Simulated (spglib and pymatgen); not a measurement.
**TaSb₃O₈: a form to analyse**

```
CELL_PARAMETERS angstrom
      4.89245     0.00000     0.00000
      0.00000     5.49957     0.00000
     -4.85337     0.00000    11.83257
ATOMIC_POSITIONS crystal
  Ta 0.85690 0.38060 0.35790
  Ta 0.85690 0.61940 0.85790
  Sb 0.34980 0.11870 0.85470
  Sb 0.34980 0.88130 0.35470
  Sb 0.56510 0.72400 0.10660
  Sb 0.56510 0.27600 0.60660
  Sb 0.15130 0.77150 0.60600
  Sb 0.15130 0.22850 0.10600
  O  0.34740 0.06810 0.00980
  O  0.34740 0.93190 0.50980
  O  0.17240 0.43080 0.50860
  O  0.17240 0.56920 0.00860
  O  0.36140 0.09890 0.69640
  O  0.36140 0.90110 0.19640
  O  0.53330 0.40210 0.19760
  O  0.53330 0.59790 0.69760
  O  0.09580 0.83010 0.80040
  O  0.09580 0.16990 0.30040
  O  0.00540 0.66940 0.29770
  O  0.00540 0.33060 0.79770
  O  0.68840 0.89350 0.90350
  O  0.68840 0.10650 0.40350
  O  0.61860 0.60850 0.40670
  O  0.61860 0.39150 0.90670
```

Problem. Give it as an XYZ file.

Solution. 
```xyz
24
Lattice="4.8925 0.0000 0.0000 0.0000 5.4996 0.0000 -4.8534 0.0000 11.8326" Properties=species:S:1:pos:R:3 pbc="T T T"
Ta     2.4553     2.0931     4.2349
Ta     0.0286     3.4064    10.1512
Sb    -2.4368     0.6528    10.1133
Sb    -0.0101     4.8468     4.1970
Sb     2.2474     3.9817     1.2614
Sb    -0.1793     1.5179     7.1776
Sb    -2.2009     4.2429     7.1705
Sb     0.2258     1.2567     1.2543
O      1.6521     0.3745     0.1160
O     -0.7746     5.1250     6.0322
O     -1.6250     2.3692     6.0180
O      0.8017     3.1304     0.1018
O     -1.6118     0.5439     8.2402
O      0.8149     4.9557     2.3239
O      1.6501     2.2114     2.3381
O     -0.7766     3.2882     8.2544
O     -3.4159     4.5652     9.4708
O     -0.9893     0.9344     3.5545
O     -1.4184     3.6814     3.5226
O     -3.8451     1.8182     9.4388
O     -1.0171     4.9139    10.6907
O      1.4096     0.5857     4.7744
O      1.0526     3.3465     4.8123
O     -1.3741     2.1531    10.7286
```

The structure is the DFT-relaxed one (GGA, GGA+U or r2SCAN) of Materials Project entry mp-1217944. (spglib and pymatgen; tolerance 0.01 Å.)
